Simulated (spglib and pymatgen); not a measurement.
The cell below is in an arbitrary setting: basis, origin, orientation and order of atoms are not standard.

```
Ba2Bi
1.0
    2.67708     2.67708     9.66457
    2.67708     2.67708    -9.66457
   -2.67708     2.67708     9.66457
Ba Bi
4 2
Direct
  0.91735   0.25782   0.85125
  0.73737   0.93780   0.35125
  0.23737   0.43780   0.35125
  0.55739   0.61778   0.85125
  0.37148   0.80369   0.85125
  0.10326   0.07191   0.85125
```

Q: Determine the space group and list the independent atoms.

A: Tetragonal, point group 4/mmm, Pearson symbol tI12; the primitive cell holds 6 atoms. Sites, in one of the equivalent choices of origin:

Space group I4/mmm (No. 139); a = b = 5.354 Å, c = 19.329 Å, α = β = γ = 90.00°

```tsv
atom	site	symmetry	x	y	z
Ba	4c	mmm.	0.0000	0.5000	0.0000
Ba	4e	4mm	0.0000	0.0000	0.3200
Bi	4e	4mm	0.0000	0.0000	0.1341
```

Structure: Materials Project mp-567872, relaxed with DFT. (spglib and pymatgen; tolerance 0.01 Å.)
